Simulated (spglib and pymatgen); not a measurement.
BiPO4 structure problem

This cell was written in a non-standard basis with a shifted origin.

```yaml
crystal:
  lattice:
    - [4.84617, 0.00000, -6.55073]
    - [1.62093, 0.00000, 6.55073]
    - [-6.46710, -6.93890, 0.00000]
  atoms:
    - { symbol: Bi, position: [0.57754, 0.25101, 0.54854] }
    - { symbol: Bi, position: [0.28914, 0.46261, 0.76014] }
    - { symbol: Bi, position: [0.11338, 0.35609, 0.26014] }
    - { symbol: Bi, position: [0.40178, 0.14449, 0.04854] }
    - { symbol: O, position: [0.63013, 0.55085, 0.00570] }
    - { symbol: O, position: [0.20442, 0.78496, 0.74578] }
    - { symbol: O, position: [0.90910, 0.62759, 0.91003] }
    - { symbol: O, position: [0.79320, 0.49089, 0.41003] }
    - { symbol: O, position: [0.25789, 0.10071, 0.60875] }
    - { symbol: O, position: [0.84185, 0.41521, 0.10875] }
    - { symbol: O, position: [0.52154, 0.60208, 0.56290] }
    - { symbol: O, position: [0.43303, 0.50639, 0.19993] }
    - { symbol: O, position: [0.89772, 0.11621, 0.39865] }
    - { symbol: O, position: [0.42741, 0.84813, 0.30298] }
    - { symbol: O, position: [0.16938, 0.00502, 0.24578] }
    - { symbol: O, position: [0.26351, 0.75897, 0.50570] }
    - { symbol: O, position: [0.84907, 0.19189, 0.69993] }
    - { symbol: O, position: [0.06079, 0.05625, 0.80298] }
    - { symbol: O, position: [0.48650, 0.82214, 0.06290] }
    - { symbol: O, position: [0.78182, 0.97951, 0.89865] }
    - { symbol: P, position: [0.79686, 0.95646, 0.74252] }
    - { symbol: P, position: [0.57042, 0.82700, 0.24252] }
    - { symbol: P, position: [0.89406, 0.65064, 0.06616] }
    - { symbol: P, position: [0.12050, 0.78010, 0.56616] }
```

**Question.** Determine the space group and list the independent atoms.

**Answer.** Monoclinic, point group 2/m, Pearson symbol mP24; the primitive cell holds 24 atoms. Sites, in one of the equivalent choices of origin:

Space group P2₁/c (No. 14); a = 6.467 Å, b = 6.939 Å, c = 8.148 Å, α = 90.00°, β = 126.49°, γ = 90.00°

| atom | site | symmetry | x | y | z |
|---|---|---|---|---|---|
| Bi | 4e | 1 | 0.1967 | 0.1442 | 0.2846 |
| P | 4e | 1 | 0.6853 | 0.1618 | 0.2985 |
| O | 4e | 1 | 0.1816 | 0.5057 | 0.2396 |
| O | 4e | 1 | 0.1400 | 0.8414 | 0.1224 |
| O | 4e | 1 | 0.3541 | 0.6014 | 0.0374 |
| O | 4e | 1 | 0.4073 | 0.2044 | 0.1153 |

Coordinates from mp-1190564 of the Materials Project (computed, not measured). (spglib and pymatgen; tolerance 0.01 Å.)
